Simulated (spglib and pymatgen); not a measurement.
The cell below is in an arbitrary setting: basis, origin, orientation and order of atoms are not standard.

```xyz
22
Lattice="1.8010 12.2375 1.3248 4.7860 -12.7971 -5.1105 -0.4323 -5.7162 -5.0171" Properties=species:S:1:pos:R:3 pbc="T T T"
Al     0.5199    -5.9180    -5.3441
Al     3.1290    -9.4584    -5.3908
Al     4.0295    -3.3397    -4.7284
Al     1.4204     0.2007    -4.6817
Er     2.2722    -5.1444    -2.8631
Er     2.8025    -1.5418    -2.4731
Er     3.9858   -13.7724    -7.9186
Er     5.2566    -5.1376    -6.9838
Er     1.8291     3.2244    -3.9639
Er     1.4440     2.8933    -0.3824
Ni     1.9357     5.0911    -1.9531
Ni     2.7913    -5.1556    -5.7751
Ni     3.6688     2.7393    -1.9842
Ni     3.5346     0.8280    -3.6507
Ni     1.3375     1.0266    -2.3932
Ni     3.9231   -11.5939    -6.2485
Ni     5.2678    -1.5238    -3.6817
Ni     4.6664    -5.6103    -4.1241
Ni     2.3350    -7.3230    -4.5331
Ni     3.3927    -1.0691    -5.3327
Ni     4.5245    -7.5074    -5.8061
Ni     4.3902    -9.4187    -7.4726
```

Problem. Reduce this cell to its standard setting and name the space group.

Solution. Cubic, point group m-3m, Pearson symbol cI44; the primitive cell holds 22 atoms. Sites, in one of the equivalent choices of origin:

Space group Im-3m (No. 229); a = b = c = 8.7964 Å, α = β = γ = 90.00°

```tsv
atom	site	symmetry	x	y	z
Er	12e	4m.m	0.0000	0.0000	0.2944
Al	8c	.-3m	0.2500	0.2500	0.2500
Ni	24h	m.m2	0.0000	0.3339	0.3339
```

Coordinates from mp-17141 of the Materials Project (computed, not measured). (spglib and pymatgen; tolerance 0.01 Å.)
